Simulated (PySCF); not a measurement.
Computed shifts of a molecule C2H6O2Si2, PySCF with B3LYP/pcSseg-1, GIAO, gas phase, atoms alike by connectivity averaged where their shifts nearly agree, in ppm (number of nuclei): ¹³C: 136.1 (2). ²⁹Si: -33.7 (2). ¹H: 5.95 (2), 5.58 (2), 5.41 (2). References: ¹³C against TMS (σ = 181.3 ppm); ¹⁷O against H2O (σ = 333.8 ppm); ²⁹Si against TMS (σ = 338.7 ppm); ¹H against TMS (σ = 31.68 ppm), references at their B3LYP-D3(BJ)/def2-TZVP geometries, non-relativistic. Geometry: B3LYP-D3(BJ)/def2-SVP. The values are those of a single conformer.

Task: Which molecule gave these data?
(A) O=C1C[Si@H]([SiH3])O1
(B) C1=CO[SiH2][SiH2]O1
(C) O[Si@H]1C=C([SiH3])O1
(D) C=C1O[SiH2]O[SiH2]1

Result: B, C1=CO[SiH2][SiH2]O1
